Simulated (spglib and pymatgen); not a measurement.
```yaml
crystal:
  lattice:
    - [0.00000, 4.91064, 4.91064]
    - [4.91064, 0.00000, 4.91064]
    - [4.91064, 4.91064, 0.00000]
  atoms:
    - { symbol: K, position: [0.50000, 0.50000, 0.50000] }
    - { symbol: Cs, position: [0.75000, 0.75000, 0.75000] }
    - { symbol: Cs, position: [0.25000, 0.25000, 0.25000] }
    - { symbol: Pr, position: [0.00000, 0.00000, 0.00000] }
    - { symbol: F, position: [0.76518, 0.23482, 0.23482] }
    - { symbol: F, position: [0.23482, 0.76518, 0.76518] }
    - { symbol: F, position: [0.23482, 0.76518, 0.23482] }
    - { symbol: F, position: [0.76518, 0.23482, 0.76518] }
    - { symbol: F, position: [0.23482, 0.23482, 0.76518] }
    - { symbol: F, position: [0.76518, 0.76518, 0.23482] }
```

Q: Compute the reciprocal basis b1, b2, b3 (a_i·b_j = 2π δ_ij).

A: rows in 1/Å:
```
-0.6398   0.6398   0.6398
 0.6398  -0.6398   0.6398
 0.6398   0.6398  -0.6398
```

Zone volume 1.047 Å⁻³.

Q: Reduce the Γ-centred 6×6×6 Monkhorst–Pack mesh by symmetry and time reversal: how many points are left?

A: 16 of 216.

The structure is the DFT-relaxed one (GGA, GGA+U or r2SCAN) of Materials Project entry mp-1111021. By spglib and pymatgen, symprec 0.01 Å.
